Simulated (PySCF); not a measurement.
Na3, SMILES [Na][Na][Na] (connectivity only; charge and spin as stated), neutral, multiplicity 2. Atoms are numbered in the order given.

```xyz
3

Na     0.0000    -2.1327     0.8141
Na     0.0000     2.1327     0.8141
Na     0.0000     0.0000    -1.6283
```
Charge 0, spin multiplicity 2.

Coordinates come from a PBE-D3(BJ)/def2-TZVP optimisation.

Computed with PBE-D3(BJ)/def2-TZVP run with PySCF.

Frequencies are harmonic and unscaled.

```csv
mode,ν (cm⁻¹),IR (km/mol),moving atoms (share of kinetic energy)
1,46,1.7,Na 100 %
2,101,8.0,Na 100 %
3,137,1.7,Na 100 %
```
